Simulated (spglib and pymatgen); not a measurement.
## K₂HBrO structure problem

An unreduced description of a crystal follows.

```cif
data_H2Br2K4O2
_chemical_formula_sum 'Br2 H2 K4 O2'
_space_group_name_H-M_alt 'P 1'
_space_group_IT_number 1
_cell_length_a 8.08163
_cell_length_b 12.53349
_cell_length_c 4.31705
_cell_angle_alpha 90.000
_cell_angle_beta 57.712
_cell_angle_gamma 129.890
loop_
_space_group_symop_operation_xyz
  'x, y, z'
loop_
_atom_site_label
_atom_site_type_symbol
_atom_site_fract_x
_atom_site_fract_y
_atom_site_fract_z
_atom_site_occupancy
Br1 Br 0.93511 0.97964 0.51883 1
Br2 Br 0.89645 0.57982 0.05749 1
H1 H 0.36827 0.06840 0.58567 1
H2 H 0.46329 0.49106 0.99065 1
K1 K 0.50532 0.66350 0.44862 1
K2 K 0.74212 0.31518 0.71182 1
K3 K 0.32624 0.89596 0.12770 1
K4 K 0.08944 0.24428 0.86450 1
O1 O 0.27440 0.45254 0.17954 1
O2 O 0.55716 0.10692 0.39678 1
```

### Question
What is the symmetry of this crystal? Give space group, standard cell and sites.

### Answer
Monoclinic, point group 2/m, Pearson symbol mP10; the primitive cell holds 10 atoms. Sites, in one of the equivalent choices of origin:

Space group P2₁/m (No. 11); a = 6.8320 Å, b = 4.3171 Å, c = 8.5934 Å, α = γ = 90.00°, β = 108.15°

| atom | site | symmetry | x | y | z |
|---|---|---|---|---|---|
| K | 2e | m | 0.2909 | 0.7500 | 0.0354 |
| K | 2e | m | 0.7058 | 0.2500 | 0.3838 |
| H | 2e | m | 0.1638 | 0.2500 | 0.7887 |
| Br | 2e | m | 0.1806 | 0.2500 | 0.3001 |
| O | 2e | m | 0.3142 | 0.2500 | 0.8272 |

Coordinates from mp-24589 of the Materials Project (computed, not measured). Analysis: spglib and pymatgen, 0.01 Å.
